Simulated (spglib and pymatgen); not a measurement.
# Er$_{2}$Co$_{12}$Ni$_{5}$: one structure

Space group P6₃/mmc (No. 194); a = b = 8.286 Å, c = 8.049 Å, α = β = 90.00°, γ = 120.00°

```json
[
 {"atom": "Er", "site": "2b", "symmetry": "-6m2", "x": "0.0000", "y": "0.0000", "z": "0.2500"},
 {"atom": "Er", "site": "2d", "symmetry": "-6m2", "x": "0.6667", "y": "0.3333", "z": "0.2500"},
 {"atom": "Co", "site": "12j", "symmetry": "m..", "x": "0.0486", "y": "0.3752", "z": "0.2500"},
 {"atom": "Co", "site": "12k", "symmetry": ".m.", "x": "0.3246", "y": "0.1623", "z": "0.0242"},
 {"atom": "Ni", "site": "4f", "symmetry": "3m.", "x": "0.3333", "y": "0.6667", "z": "0.0989"},
 {"atom": "Ni", "site": "6g", "symmetry": ".2/m.", "x": "0.5000", "y": "0.5000", "z": "0.5000"}
]
```

Primitive lattice vectors (Å):
```
 8.2861   0.0000   0.0000
-4.1431   7.1760   0.0000
 0.0000   0.0000   8.0485
```

Q: Compute the reciprocal basis b1, b2, b3 (a_i·b_j = 2π δ_ij).

A: rows in 1/Å:
```
0.7583  0.4378  0.0000
0.0000  0.8756  0.0000
0.0000  0.0000  0.7807
```

Zone volume 0.5183 Å⁻³.

Q: Reduce the Γ-centred 4×4×4 Monkhorst–Pack mesh by symmetry and time reversal: how many points are left?

A: 12 of 64.

The structure is the DFT-relaxed one (GGA, GGA+U or r2SCAN) of Materials Project entry mp-1203663. By spglib and pymatgen, symprec 0.01 Å.
